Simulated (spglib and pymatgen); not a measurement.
# Er$_{2}$(NiB$_{2}$)$_{3}$: a form to analyse

Space group Cmmm (No. 65); a = 7.648 Å, b = 8.584 Å, c = 3.434 Å, α = β = γ = 90.00°

```
atom  site  symmetry       x       y       z
----  ----  --------  ------  ------  ------
Er      4i       m2m  0.0000  0.2247  0.0000
Ni      4g       2mm  0.2732  0.0000  0.0000
Ni      2c       mmm  0.0000  0.5000  0.5000
B       4h       2mm  0.3872  0.5000  0.5000
B       8q       ..m  0.2662  0.1498  0.5000
```

**Question.** Which reflections appear in the electron diffraction pattern down [111]?

**Answer.** one of each Friedel pair, out to 0.94 1/Å (kinematic intensities, thin crystal, no double diffraction; above 0.5 % of the strongest):

```csv
hkl,g (1/Å),d (Å),I (%)
2 -2 0,0.350,2.855,100
3 -3 0,0.525,1.904,25
2 0 -2,0.638,1.566,8.0
1 -3 2,0.692,1.446,13
4 -4 0,0.700,1.428,39
2 -4 2,0.790,1.265,16
4 -2 -2,0.817,1.224,4.9
3 -5 2,0.912,1.096,6.6
5 -3 -2,0.943,1.061,19
```

Structure: Materials Project mp-4071, relaxed with DFT. (spglib and pymatgen; tolerance 0.01 Å.)
